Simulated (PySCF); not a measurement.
Gas-phase reaction: 2 AuF + H₂ → Au₂ + 2 HF

Computed with PySCF and rigid-rotor harmonic-oscillator thermochemistry at 1 bar. † marks an energy on the PBE0/def2-TZVP geometry and frequencies; other levels use their own. MP2 and CCSD(T) freeze the core. All species are closed-shell singlets. Au: scalar-relativistic def2 core potential, no spin-orbit coupling. MP2 isn't extrapolated to the basis-set limit; its ΔH°(298 K) is -409.4 kJ in def2-SVP and -409.4 kJ in def2-TZVPP. CCSD(T) isn't extrapolated to the basis-set limit; its ΔH°(298 K) is -342.6 kJ in def2-SVP and -347.4 kJ in def2-TZVPP. The harmonic model lacks anharmonicity and excited electronic states, which grow with temperature; levels with a mode under 35 cm⁻¹ are left out. Warning, large T1 diagnostic: Au₂, AuF (CCSD(T)/def2-SVP†).

ΔH° and ΔS° at 298 K: BLYP/def2-TZVP† -291 kJ, 3 J/K; CCSD(T)/def2-SVP† -343 kJ, 3 J/K; MP2/def2-TZVPP† -409 kJ, 3 J/K; PBE0/def2-TZVP -338 kJ, 3 J/K.

Problem. With the heat capacities included, give log10 K (1 bar) at 500, 800, 1000, 1800, 2500 K from BLYP/def2-TZVP†, CCSD(T)/def2-SVP†, MP2/def2-TZVPP†, PBE0/def2-TZVP.

Solution. 
```tsv
T (K)	BLYP/def2-TZVP†	CCSD(T)/def2-SVP†	MP2/def2-TZVPP†	PBE0/def2-TZVP
500	30.5	35.9	42.9	35.4
800	19.1	22.4	26.8	22.1
1000	15.2	17.9	21.4	17.7
1800	8.3	9.8	11.8	9.7
2500	5.9	7.0	8.4	6.9
```
